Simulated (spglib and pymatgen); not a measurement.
Simulated powder pattern, Co Kα, λ = 1.79026 Å (kinematic, ideal powder, no thermal factors, no anomalous dispersion; the 14 strongest lines at most, above 1 %, up to 2θ = 90°):

```
2θ (°)  I/Imax (%)
------  ----------
21.99          7.5
29.18          100
39.37           30
39.47           31
41.56          8.5
41.93          7.3
47.67          9.0
58.65           26
58.87           27
60.51           15
74.36          8.5
74.93          8.1
77.46         10.0
89.53          5.9
```

Q: Which structure gives this pattern?
A. LaYO3, Pnma (No. 62), a = 6.1236 Å, b = 8.6109 Å, c = 5.9159 Å, α = β = γ = 90.00°
B. Y6WO12, R-3, hexagonal axes (No. 148), a = b = 9.7698 Å, c = 9.3214 Å, α = β = 90.00°, γ = 120.00°
C. Cr2WO6, P4₂/mnm (No. 136), a = b = 4.5924 Å, c = 8.8581 Å, α = β = γ = 90.00°
D. YCrO4, C222 (No. 21), a = 6.2518 Å, b = 10.0918 Å, c = 10.0076 Å, α = β = γ = 90.00°

A: D, YCrO4, C222 (No. 21), a = 6.2518 Å, b = 10.0918 Å, c = 10.0076 Å, α = β = γ = 90.00°

Other candidates: Y6WO12, DFT-relaxed, Materials Project mp-19005; Cr2WO6, DFT-relaxed, Materials Project mp-19894; LaYO3, DFT-relaxed, Materials Project mp-10429.

Structure: Materials Project mp-1285565, relaxed with DFT. Worked out with spglib and pymatgen to 0.01 Å.
